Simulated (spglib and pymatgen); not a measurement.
**HoWBrO₄ in P-1**

Space group P-1 (No. 2); a = 6.9870 Å, b = 7.2992 Å, c = 11.0200 Å, α = 103.82°, β = 108.00°, γ = 94.29°

```csv
atom,site,symmetry,x,y,z
Ho,2i,1,0.3418,0.8879,0.2692
Ho,2i,1,0.6189,0.3404,0.2326
W,2i,1,0.2709,0.1858,0.8672
W,2i,1,0.2308,0.4099,0.3737
Br,2i,1,0.2633,0.0036,0.5194
Br,2i,1,0.8088,0.2804,0.0182
O,2i,1,0.3423,0.2705,0.0445
O,2i,1,0.0027,0.8774,0.2053
O,2i,1,0.6361,0.6365,0.2008
O,2i,1,0.5992,0.0156,0.1834
O,2i,1,0.0398,0.6535,0.6694
O,2i,1,0.2760,0.5970,0.2999
O,2i,1,0.3357,0.4978,0.5538
O,2i,1,0.3450,0.2103,0.2965
```

Problem. Decompose the zone-centre vibrations into irreducible representations and say which are IR or Raman active.

Solution. Point group -1, 28 atoms in the primitive cell, 84 modes. Γ = 42Ag + 42Au. Acoustic: 3Au. IR active: 39Au. Raman active: 42Ag. Silent: none. (Labels as in phonopy's character tables, standard setting.)

Structure: Materials Project mp-1192451, relaxed with DFT. Analysis: spglib and pymatgen, 0.01 Å.
